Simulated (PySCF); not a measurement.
Isomers of C3H8O. Gas-phase values, no solvent. One relaxed conformer stands for each flexible species; it need not be the lowest. Strings in code marks are SMILES.

The four lowest singlet excitations (Tamm–Dancoff). All values below come from PySCF with PBE-D3(BJ)/def2-TZVP // PBE0-D3(BJ)/def2-TZVP. Excitations are Tamm–Dancoff values on a coarser integration grid. The basis has no diffuse functions, so Rydberg states are missing or too high.

```tsv
state	energy (eV)	wavelength (nm)	oscillator strength
S1	6.35	195	0.010
S2	7.46	166	0.007
S3	7.85	158	0.033
S4	7.91	157	0.043
```

Problem. Say which member gives these states.
A. `CC(C)O` (C–C–O–H torsion 53°)
B. `CCCO` (C–C–C–O torsion -180°, C–C–O–H torsion 180°)
C. `CCOC` (C–C–O–C torsion 72°)

Solution. A, `CC(C)O` (C–C–O–H torsion 53°)
